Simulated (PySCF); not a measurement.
Gas-phase reaction: 2 Ga(CH3)3 → 2 GaH3 + C3H4 (allene) + C3H8

Energies from PySCF, thermal terms from the rigid-rotor harmonic-oscillator model, ideal gas at 1 bar. † marks an energy on the PBE0/def2-TZVP geometry and frequencies; other levels use their own. 6-31G* has spherical d functions here. All species are closed-shell singlets. B3LYP is the form with VWN-RPA correlation. Ga: all electrons, no relativistic terms. Methyl groups turn as free rotors in Ga(CH3)3. GaH3: computed as isolated molecules; such fragments, hydroxides, amides, oligomers or adducts are transient or little studied in the gas. The harmonic model lacks anharmonicity and excited electronic states, which grow with temperature; levels with a mode under 35 cm⁻¹ are left out. Internal rotation in C3H8 is treated as a harmonic vibration of one conformer, which makes the entropy rough.

```csv
level,"ΔE electronic, kJ","ΔH°(298 K), kJ","ΔS°(298 K), J/K","ΔG°(1200 K), kJ"
B3LYP/6-31G*,390,348,235,66
BLYP/def2-TZVP†,363,324,235,45
M06-2X/def2-TZVP†,462,424,235,144
PBE0/def2-QZVP†,440,401,235,121
PBE0/def2-SVP†,427,388,235,109
PBE0/def2-TZVP,438,399,235,120
ωB97X-V/def2-TZVP†,436,397,235,118
```
ΔH° is lowest at BLYP/def2-TZVP† and highest at M06-2X/def2-TZVP†. No reference value is set beside these.
